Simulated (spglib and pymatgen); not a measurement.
## ErGa: one structure

This cell was written in a non-standard basis with a shifted origin.

```cif
data_Er2Ga2
_chemical_formula_sum 'Er2 Ga2'
_space_group_name_H-M_alt 'P 1'
_space_group_IT_number 1
_cell_length_a 5.74898
_cell_length_b 5.74898
_cell_length_c 7.00607
_cell_angle_alpha 145.142
_cell_angle_beta 126.325
_cell_angle_gamma 43.789
loop_
_space_group_symop_operation_xyz
  'x, y, z'
loop_
_atom_site_label
_atom_site_type_symbol
_atom_site_fract_x
_atom_site_fract_y
_atom_site_fract_z
_atom_site_occupancy
Er1 Er 0.77050 0.66827 0.80800 1
Er2 Er 0.49352 0.89129 0.30800 1
Ga1 Ga 0.20873 0.60650 0.30800 1
Ga2 Ga 0.05529 0.95306 0.80800 1
```

Task: Reduce this cell to its standard setting and name the space group.

Result: Orthorhombic, point group mmm, Pearson symbol oS8; the primitive cell holds 4 atoms. Sites, in one of the equivalent choices of origin:

Space group Cmcm (No. 63); a = 4.288 Å, b = 10.669 Å, c = 4.004 Å, α = β = γ = 90.00°

```json
[
 {"atom": "Er", "site": "4c", "symmetry": "m2m", "x": "0.0000", "y": "0.1385", "z": "0.2500"},
 {"atom": "Ga", "site": "4c", "symmetry": "m2m", "x": "0.0000", "y": "0.4233", "z": "0.2500"}
]
```

Structure: Materials Project mp-1018077, relaxed with DFT. Analysis: spglib and pymatgen, 0.01 Å.
